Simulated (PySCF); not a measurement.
Gas-phase reaction: GeCl3 + 2 GeF3 = 3 GeF2 + 3 Cl

Energies from PySCF, thermal terms from the rigid-rotor harmonic-oscillator model, ideal gas at 1 bar. † marks an energy on the PBE0/def2-TZVP geometry and frequencies. CCSD(T) freezes the core. Open shells (unrestricted): GeCl3 (multiplicity 2), GeF3 (multiplicity 2), Cl (multiplicity 2); the rest are closed-shell singlets. Spin-orbit splitting is ignored; it lowers the true energy and changes the entropy of Cl. Ge: all electrons, no relativistic terms. GeCl3, GeF3: computed as isolated molecules; such fragments, hydroxides, amides, oligomers or adducts are transient or little studied in the gas. CCSD(T) isn't extrapolated to the basis-set limit.

CCSD(T)/def2-SVP† gives ΔH°(298 K) = 461 kJ.

**Question.** What do BLYP/def2-TZVP†, PBE/def2-TZVP†, PBE0/def2-QZVP† give?

**Answer.** BLYP/def2-TZVP†: 435 kJ; PBE/def2-TZVP†: 553 kJ; PBE0/def2-QZVP†: 560 kJ. For scale, ΔH°(298 K) is 461 kJ at this level, 525 kJ at ωB97M-V/def2-TZVP†, and runs from 270 to 692 kJ over the 19 levels computed.
